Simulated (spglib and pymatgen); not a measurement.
Here is the system:

```
CELL_PARAMETERS angstrom
      3.71836     0.00000     0.00000
      0.00000     2.36541     3.31857
      0.00000    -2.36541     3.31857
ATOMIC_POSITIONS crystal
  Nd 0.00000 0.97496 0.97496
  Rh 0.50000 0.35075 0.35075
  C  0.50000 0.51849 0.80381
  C  0.50000 0.80381 0.51849
```

### Question
What is the symmetry of this crystal? Give space group, standard cell and sites.

### Answer
Orthorhombic, point group mm2, Pearson symbol oS8; the primitive cell holds 4 atoms. Sites, in one of the equivalent choices of origin:

Space group Amm2 (No. 38); a = 3.718 Å, b = 4.731 Å, c = 6.637 Å, α = 90.00°, β = 90.00°, γ = 90.00°

```csv
atom,site,symmetry,x,y,z
Nd,2a,mm2,0.0000,0.0000,0.9750
Rh,2b,mm2,0.5000,0.5000,0.8508
C,4e,m..,0.5000,0.3573,0.1612
```

Structure: Materials Project mp-8540, relaxed with DFT. (spglib and pymatgen; tolerance 0.01 Å.)
